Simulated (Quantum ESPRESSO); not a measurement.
A dielectric-response calculation of CsI (Pm-3m, 2 atoms in the cell) with Quantum ESPRESSO.

Level of theory: PBEsol, GBRV 1.5 ultrasoft (PBESOL) pseudopotentials (plane waves; Quantum ESPRESSO).

```xyz
2
Lattice="4.5563 0.0000 0.0000 0.0000 4.5563 0.0000 0.0000 0.0000 4.5563" Properties=species:S:1:pos:R:3 pbc="T T T"
Cs     0.0000     0.0000     0.0000
I      2.2781     2.2781     2.2781
```

Reference input (self-consistent single point, DFT, PBEsol, plane waves, GBRV 1.5 ultrasoft (PBESOL) pseudopotentials): ecutwfc = 40 Ry; ecutrho = 200 Ry; occupations = smearing; smearing = fermi-dirac; degauss = 0.000734986 Ry; potentials = {Cs: cs_pbesol_v1.uspp.F.UPF, I: i_pbesol_v1.uspp.F.UPF}; K_POINTS = automatic 6 6 6 0 0 0; conv_thr = 1e-09 Ry; mixing_beta = 0.5. This run's input differs from it in these lines:

```diff
@@ -13,7 +13,6 @@
    ntyp = 2
-   ecutwfc = 40
-   ecutrho = 200
-   occupations = 'smearing'
-   smearing = 'fermi-dirac'
-   degauss = 0.000734986
+   ecutwfc = 32
+   ecutrho = 160
+   occupations = 'fixed'
+   nbnd = 12
 /
```

Step 2 (ph.x):

```fortran
phonons at the zone centre
&INPUTPH
   prefix = 'run'
   outdir = './work'
   tr2_ph = 1.0d-14
   trans = .false.
   epsil = .true.
   zeu = .true.
/
0.0 0.0 0.0
```

Log, with long lists cut:

Output of step 1:

```
     Self-consistent Calculation

     iteration #  1     ecut=    32.00 Ry     beta= 0.50

     Threshold (ethr) on eigenvalues was too large:
     Diagonalizing with lowered threshold

     total energy              =    -128.24418308 Ry
     estimated scf accuracy    <       0.02511143 Ry

     iteration #  2     ecut=    32.00 Ry     beta= 0.50

     total energy              =    -128.24932169 Ry
     estimated scf accuracy    <       0.00142221 Ry

     iteration #  3     ecut=    32.00 Ry     beta= 0.50

     total energy              =    -128.24950575 Ry
     estimated scf accuracy    <       0.00032329 Ry

   [... 3 blocks of this kind left out ...]

     iteration #  7     ecut=    32.00 Ry     beta= 0.50

     total energy              =    -128.24954455 Ry
     estimated scf accuracy    <          1.0E-09 Ry

     iteration #  8     ecut=    32.00 Ry     beta= 0.50
     End of self-consistent calculation

     highest occupied, lowest unoccupied level (ev):     3.0647    6.8010

!    total energy              =    -128.24954455 Ry
     estimated scf accuracy    <          6.7E-10 Ry

     convergence has been achieved in   8 iterations

     Forces acting on atoms (cartesian axes, Ry/au):

     atom    1 type  1   force =     0.00000000    0.00000000    0.00000000
     atom    2 type  2   force =     0.00000000    0.00000000    0.00000000

     Total force =     0.000000     Total SCF correction =     0.000000

          total   stress  (Ry/bohr**3)                   (kbar)     P=       -4.21
  -0.00002865   0.00000000   0.00000000           -4.21        0.00        0.00
   0.00000000  -0.00002865   0.00000000            0.00       -4.21        0.00
   0.00000000   0.00000000  -0.00002865            0.00        0.00       -4.21

   JOB DONE.
```

Output of step 2:

```
     Reading xml data from directory:

     ./work/run.save/

     G-vector sticks info
     --------------------
     sticks:   dense  smooth     PW     G-vecs:    dense   smooth      PW
     Sum         949     749    241                21879    15515    2721

     Reading collected, re-writing distributed wavefunctions in ./work/

     Number and degeneracy of irreps per q-point
       N         xq(1)         xq(2)         xq(3)   N irreps
       1   0.000000000   0.000000000   0.000000000       2
        3   3

     Calculation of q =    0.0000000   0.0000000   0.0000000

     phonons at the zone centre

     bravais-lattice index     =            1
     lattice parameter (alat)  =       8.6101  a.u.
     unit-cell volume          =     638.3086 (a.u.)^3
     number of atoms/cell      =            2
     number of atomic types    =            2
     kinetic-energy cut-off    =      32.0000  Ry
     charge density cut-off    =     160.0000  Ry
     convergence threshold     =      1.0E-14
     beta                      =       0.7000
     number of iterations used =            4
     Exchange-correlation= PBESOL
                           (   1   4  10   8   0   0   0)

     crystal axes: (cart. coord. in units of alat)
               a(1) = (  1.0000  0.0000  0.0000 )
               a(2) = (  0.0000  1.0000  0.0000 )
               a(3) = (  0.0000  0.0000  1.0000 )

     reciprocal axes: (cart. coord. in units 2 pi/alat)
               b(1) = (  1.0000  0.0000  0.0000 )
               b(2) = (  0.0000  1.0000  0.0000 )
               b(3) = (  0.0000  0.0000  1.0000 )

     Atoms inside the unit cell:

     Cartesian axes

     site n.  atom      mass           positions (alat units)
        1  Cs    132.9055   tau(    1) = (    0.00000    0.00000    0.00000  )
        2  I     126.9045   tau(    2) = (    0.50000    0.50000    0.50000  )

     49 Sym.Ops. (with q -> -q+G )

     G cutoff =  300.4559  (  21879 G-vectors)     FFT grid: ( 36, 36, 36)
     number of k points=    20
                       cart. coord. in units 2pi/alat
        k(    1) = (   0.0000000   0.0000000   0.0000000), wk =   0.0092593
        k(    2) = (   0.0000000   0.0000000   0.1666667), wk =   0.0555556
        k(    3) = (   0.0000000   0.0000000   0.3333333), wk =   0.0555556
   [... 17 lines left out ...]

     ./cs_pbesol_v1.uspp.F.UPF
     Pseudo is Ultrasoft + core correction, Zval =  9.0
     Using radial grid of  905 points,  6 beta functions with:
     Q(r) pseudized with  6 coefficients,  rinner =    1.500   1.500   1.500
                                                       1.500   1.500

     ./i_pbesol_v1.uspp.F.UPF
     Pseudo is Ultrasoft + core correction, Zval =  7.0
     Using radial grid of  893 points,  6 beta functions with:
     Q(r) pseudized with  8 coefficients,  rinner =    1.500   1.500   1.500
                                                       1.500   1.500

     Mode symmetry, O_h (m-3m)  point group:

     Electric field:
     Dielectric constant
     Born effective charges as d Force / d E

     Atomic displacements:
     There are    2 irreducible representations

     Representation     1      3 modes -  To be done

     Representation     2      3 modes -  To be done

     Electric Fields Calculation

      iter #   1   av.it.:   6.8
      thresh= 1.000E-02 alpha_mix =  0.700 |ddv_scf|^2 =  3.737E-07

      iter #   2   av.it.:  13.1
      thresh= 6.113E-05 alpha_mix =  0.700 |ddv_scf|^2 =  3.947E-08

   [... 3 blocks of this kind left out ...]

      iter #   6   av.it.:  13.0
      thresh= 1.030E-07 alpha_mix =  0.700 |ddv_scf|^2 =  6.313E-15

     End of electric fields calculation

          Dielectric constant in cartesian axis

          (       3.430727695       0.000000000       0.000000000 )
          (       0.000000000       3.430727695       0.000000000 )
          (       0.000000000       0.000000000       3.430727695 )

          Effective charges (d Force / dE) in cartesian axis without acoustic sum rule applied (asr)

           atom    1  Cs    Mean Z*:        1.32142
      Ex  (        1.32142        0.00000        0.00000 )
      Ey  (        0.00000        1.32142        0.00000 )
      Ez  (        0.00000        0.00000        1.32142 )
           atom    2  I     Mean Z*:       -1.33067
      Ex  (       -1.33067        0.00000        0.00000 )
      Ey  (        0.00000       -1.33067        0.00000 )
      Ez  (        0.00000        0.00000       -1.33067 )

          Effective charges Sum: Mean:       -0.00925
             -0.00925        0.00000        0.00000
              0.00000       -0.00925        0.00000
              0.00000        0.00000       -0.00925

          Effective charges (d Force / dE) in cartesian axis with asr applied:
           atom    1  Cs    Mean Z*:        1.32604
      E*x (        1.32604        0.00000        0.00000 )
      E*y (        0.00000        1.32604        0.00000 )
      E*z (        0.00000        0.00000        1.32604 )
           atom    2  I     Mean Z*:       -1.32604
      E*x (       -1.32604        0.00000        0.00000 )
      E*y (        0.00000       -1.32604        0.00000 )
      E*z (        0.00000        0.00000       -1.32604 )
   JOB DONE.
```

The run converged in 8 iterations. 

Summary of the result:
| Property | Value |
|---|---|
| Free energy E − TS | -1744.9239 eV |
| Top of the valence band (on the code's own zero) | 3.06 eV |
| Gap on the k-point mesh | 3.74 eV |
| Pressure | -0.42 GPa |
| ε∞ at this k-point mesh, which may be far from converged in small-gap cells (xx, yy, zz) | 3.43, 3.43, 3.43 |
| Born charges at this mesh (mean of the diagonal, e) | Cs 1.33, I -1.33 |

The starting cell has typed, rounded lattice constants, without a prior relaxation at this level. Its lattice was rescaled by up to half a per cent. Spin-orbit coupling is off.
